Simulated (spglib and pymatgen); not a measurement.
A powder of PrSnPd is hexagonal.

Simulated powder pattern, Fe Kα, λ = 1.93735 Å (kinematic, ideal powder, no thermal factors, no anomalous dispersion; the 18 strongest lines at most, above 1 %, up to 2θ = 90°):

```
2θ (°)  I/Imax (%)
------  ----------
33.99          6.0
40.20           98
43.86          100
45.50           52
52.01           30
53.64           27
55.40           28
60.83          4.4
63.60           10
70.33           16
71.55          3.7
74.41           25
79.15          2.3
79.43           18
84.10          6.5
85.40           31
86.84          3.4
89.28          9.1
```

**Question.** What lattice and cell parameters give these lines?

**Answer.** Centring P, a = b = 7.6531 Å, c = 4.1679 Å, α = β = 90.00°, γ = 120.00°. Lines: 33.99° (2 0 -2 0), 40.20° (1 1 -2 1), 43.86° (2 0 -2 1), 45.50° (2 1 -3 0), 52.01° (3 0 -3 0), 53.64° (2 1 -3 1), 55.40° (0002), 60.83° (2 2 -4 0), 63.60° (3 1 -4 0), 70.33° (3 1 -4 1), 71.55° (4 0 -4 0), 74.41° (2 1 -3 2), 79.15° (3 2 -5 0), 79.43° (3 0 -3 2), 84.10° (4 1 -5 0), 85.40° (3 2 -5 1), 86.84° (2 2 -4 2), 89.28° (3 1 -4 2). The structure behind the pattern has space group P-62m (No. 189); the lines alone need not fix it.

Structure: Materials Project mp-21054, relaxed with DFT. Analysis: spglib and pymatgen, 0.01 Å.
